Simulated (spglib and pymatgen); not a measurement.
Lu4B3C4 structure problem

```yaml
crystal:
  lattice:
    - [3.39687, 0.00000, 0.00000]
    - [-0.00574, 3.48161, 0.00000]
    - [-1.30574, -0.51500, 11.68135]
  atoms:
    - { symbol: Lu, position: [0.80836, 0.02208, 0.65049] }
    - { symbol: Lu, position: [0.19164, 0.97792, 0.34951] }
    - { symbol: Lu, position: [0.39224, 0.54918, 0.85805] }
    - { symbol: Lu, position: [0.60776, 0.45082, 0.14195] }
    - { symbol: B, position: [0.26602, 0.50609, 0.54092] }
    - { symbol: B, position: [0.73398, 0.49391, 0.45908] }
    - { symbol: B, position: [0.00000, 0.00000, 0.00000] }
    - { symbol: C, position: [0.89480, 0.05822, 0.87842] }
    - { symbol: C, position: [0.10520, 0.94178, 0.12158] }
    - { symbol: C, position: [0.68466, 0.47514, 0.33096] }
    - { symbol: C, position: [0.31534, 0.52486, 0.66904] }
```

Task: Compute the reciprocal basis b1, b2, b3 (a_i·b_j = 2π δ_ij).

Result: rows in 1/Å:
```
1.8497  0.0031  0.2069
0.0000  1.8047  0.0796
0.0000  0.0000  0.5379
```

Zone volume 1.796 Å⁻³.

Task: Reduce the Γ-centred 7×7×2 Monkhorst–Pack mesh by symmetry and time reversal: how many points are left?

Result: 50 of 98.

Coordinates from mp-567908 of the Materials Project (computed, not measured). By spglib and pymatgen, symprec 0.01 Å.
